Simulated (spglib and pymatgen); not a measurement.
```cif
data_Ce2Ru4Si4
_chemical_formula_sum 'Ce2 Si4 Ru4'
_space_group_name_H-M_alt 'I4/mmm'
_space_group_IT_number 139
_space_group_name_Hall '-I 4 2'
_cell_length_a 4.19706
_cell_length_b 4.19706
_cell_length_c 9.70017
_cell_angle_alpha 90.000
_cell_angle_beta 90.000
_cell_angle_gamma 90.000
loop_
_atom_site_label
_atom_site_type_symbol
_atom_site_symmetry_multiplicity
_atom_site_Wyckoff_symbol
_atom_site_fract_x
_atom_site_fract_y
_atom_site_fract_z
_atom_site_occupancy
Ce1 Ce 2 a 0.00000 0.00000 0.00000 1
Si1 Si 4 e 0.00000 0.00000 0.36545 1
Ru1 Ru 4 d 0.00000 0.50000 0.25000 1
```

### Question
What layers does a cut along (110) meet, and what is the surface unit cell?

### Answer
Surface mesh 5.686 Å × 5.686 Å, angle 117.1°, area 28.79 Å². The stacking repeats (up to a lateral shift) every 2.968 Å. Layers (atoms within 0.1 Å grouped), per mesh:

```csv
layer,height (Å),atoms,gap to next (Å)
1,0.00,Ru2,1.48
2,1.48,Ce Si2,1.48
```

Coordinates from mp-3566 of the Materials Project (computed, not measured). By spglib and pymatgen, symprec 0.01 Å.
